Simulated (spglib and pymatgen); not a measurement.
# Cs$_{2}$TeOF$_{4}$: one structure

Space group Cmcm (No. 63); a = 6.8180 Å, b = 15.0824 Å, c = 7.3264 Å, α = β = γ = 90.00°

```json
[
 {"atom": "Cs", "site": "4c", "symmetry": "m2m", "x": "0.0000", "y": "0.5642", "z": "0.2500"},
 {"atom": "Cs", "site": "4c", "symmetry": "m2m", "x": "0.0000", "y": "0.2436", "z": "0.2500"},
 {"atom": "Te", "site": "4c", "symmetry": "m2m", "x": "0.0000", "y": "0.1094", "z": "0.7500"},
 {"atom": "O", "site": "4c", "symmetry": "m2m", "x": "0.0000", "y": "0.2302", "z": "0.7500"},
 {"atom": "F", "site": "16h", "symmetry": "1", "x": "0.2768", "y": "0.3911", "z": "0.0498"}
]
```

**Question.** Which reflections appear in the electron diffraction pattern down [110]?

**Answer.** one of each Friedel pair, out to 0.63 1/Å (kinematic intensities, thin crystal, no double diffraction; above 0.5 % of the strongest):

| hkl | g (1/Å) | d (Å) | I (%) |
|---|---|---|---|
| 1 -1 0 | 0.161 | 6.213 | 0.6 |
| 002 | 0.273 | 3.663 | 100 |
| 1 -1 2 | 0.317 | 3.155 | 0.6 |
| 1 -1 -2 | 0.317 | 3.155 | 0.6 |
| 2 -2 0 | 0.322 | 3.106 | 2.7 |
| 3 -3 0 | 0.483 | 2.071 | 4.2 |
| 3 -3 1 | 0.502 | 1.993 | 36 |
| 3 -3 -1 | 0.502 | 1.993 | 36 |
| 2 -2 3 | 0.521 | 1.920 | 4.0 |
| 2 -2 -3 | 0.521 | 1.920 | 4.0 |
| 004 | 0.546 | 1.832 | 61 |
| 3 -3 2 | 0.555 | 1.803 | 6.7 |
| 3 -3 -2 | 0.555 | 1.803 | 6.7 |
| 3 -3 3 | 0.633 | 1.579 | 31 |
| 3 -3 -3 | 0.633 | 1.579 | 31 |

Coordinates from mp-561647 of the Materials Project (computed, not measured). (spglib and pymatgen; tolerance 0.01 Å.)
